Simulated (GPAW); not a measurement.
Band structure of MgSiH₂O₄ (P1, 8 atoms in the cell).

```xyz
8
Lattice="4.2827 0.0000 0.0000 0.0000 2.8563 0.0000 -0.2637 0.0000 4.7704" Properties=species:S:1:pos:R:3 pbc="T T T"
Mg     1.9825     1.3873     2.4207
Si    -0.0012     0.0463     0.0732
H     -0.1302    -0.0180     2.3885
H      2.1475     1.4387    -0.0594
O      3.3001     0.0447     3.2181
O      0.7486    -0.0044     1.5145
O      3.1403     1.3890     0.5553
O      0.8695     1.4291     4.2002
```

Method of the run: LDA (Perdew-Wang 92), GPAW PAW datasets LDA (gpaw-data 1.0.1) (plane waves; GPAW 25.7.0).

Settings: mode = pw; ecut = 950 eV; xc = LDA; kpts = 5 8 5; mesh shift (steps) = 0 0 0; occupations.name = fermi-dirac; occupations.width = 0 eV; nbands = -8; convergence.bands = -6; symmetry.symmorphic = false; symmetry.tolerance = 0.0005; maxiter = 100; bandpath_npoints = 40.

The starting cell comes from a database of computed structures (which also holds hypothetical and non-ambient phases and stackings), without a prior relaxation at this level. Its atoms were displaced at random from the sites of space group no. 10.

Predict the gap along the standard path and the places of the band edges.

The gap along the path is 4.84 eV, from Y to Γ; the smallest direct gap on it is 4.96 eV.

Levels in eV from the top of the valence band on the SCF mesh, bands 17 to 24:
| point | 17 | 18 | 19 | 20 | 21 | 22 | 23 | 24 |
|---|---|---|---|---|---|---|---|---|
| Γ | -0.77 | -0.55 | -0.30 | -0.11 | 4.85 | 7.71 | 8.87 | 11.30 |
| Y | -1.15 | -1.06 | -0.82 | 0.01 | 6.84 | 7.37 | 9.53 | 10.38 |
| H | -1.79 | -1.12 | -0.16 | -0.11 | 7.25 | 7.44 | 8.96 | 10.09 |
| C | -1.80 | -1.12 | -0.16 | -0.11 | 7.26 | 7.44 | 9.00 | 10.06 |
| E | -1.55 | -1.47 | -1.17 | -0.96 | 7.28 | 9.39 | 10.22 | 10.40 |
| M1 | -1.55 | -1.47 | -1.18 | -0.94 | 7.29 | 9.38 | 10.22 | 10.41 |
| A | -1.89 | -1.78 | -0.89 | -0.51 | 8.63 | 9.66 | 10.68 | 11.03 |
| X | -1.04 | -0.76 | -0.73 | -0.18 | 6.77 | 7.58 | 8.45 | 9.37 |
| D | -1.88 | -1.63 | -1.15 | -0.12 | 7.16 | 8.63 | 9.97 | 10.26 |
